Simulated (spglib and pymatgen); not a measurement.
```cif
data_C16Co48W48
_chemical_formula_sum 'Co48 W48 C16'
_space_group_name_H-M_alt 'Fd-3m :1'
_space_group_IT_number 227
_space_group_name_Hall 'F 4d 2 3 -1d'
_cell_length_a 11.09636
_cell_length_b 11.09636
_cell_length_c 11.09636
_cell_angle_alpha 90.000
_cell_angle_beta 90.000
_cell_angle_gamma 90.000
loop_
_atom_site_label
_atom_site_type_symbol
_atom_site_symmetry_multiplicity
_atom_site_Wyckoff_symbol
_atom_site_fract_x
_atom_site_fract_y
_atom_site_fract_z
_atom_site_occupancy
Co1 Co 16 d 0.62500 0.62500 0.62500 1
Co2 Co 32 e 0.41986 0.41986 0.41986 1
W1 W 48 f 0.00000 0.00000 0.20279 1
C1 C 16 c 0.12500 0.12500 0.12500 1
```

### Question
How many optical modes are there at Γ, of which symmetry, and which show in IR and Raman spectra?

### Answer
Point group m-3m, 28 atoms in the primitive cell, 84 modes. Γ = 2A1g + 2Eg + 3T1g + 5T2g + 4A2u + 4Eu + 9T1u + 5T2u. Acoustic: T1u. IR active: 8T1u. Raman active: 2A1g + 2Eg + 5T2g. Silent: 3T1g + 4A2u + 4Eu + 5T2u. (Labels as in phonopy's character tables, standard setting.)

Coordinates from mp-1192636 of the Materials Project (computed, not measured). Worked out with spglib and pymatgen to 0.01 Å.
